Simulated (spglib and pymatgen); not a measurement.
Simulated powder pattern, Co Kα, λ = 1.79026 Å (kinematic, ideal powder, no thermal factors, no anomalous dispersion; the 14 strongest lines at most, above 1 %, up to 2θ = 90°):

```csv
2θ (°),I/Imax (%)
37.54,100
43.62,46
63.40,35
76.07,40
80.11,11
```

Question: Which structure gives this pattern?
A. ZrH, P4₂/mmc (No. 131), a = b = 3.2356 Å, c = 5.0015 Å, α = β = γ = 90.00°
B. ZrH2, Fm-3m (No. 225), a = b = c = 4.8185 Å, α = β = γ = 90.00°
C. ZrGe2, Cmcm (No. 63), a = 3.8114 Å, b = 15.2274 Å, c = 3.7743 Å, α = β = γ = 90.00°
D. ZrSi, Cmcm (No. 63), a = 3.7714 Å, b = 9.9472 Å, c = 3.7568 Å, α = β = γ = 90.00°

Answer: B, ZrH2, Fm-3m (No. 225), a = b = c = 4.8185 Å, α = β = γ = 90.00°

Other candidates: ZrH, DFT-relaxed, Materials Project mp-697179; ZrSi, DFT-relaxed, Materials Project mp-11322; ZrGe2, DFT-relaxed, Materials Project mp-2430.

Structure: Materials Project mp-24155, relaxed with DFT. (spglib and pymatgen; tolerance 0.01 Å.)
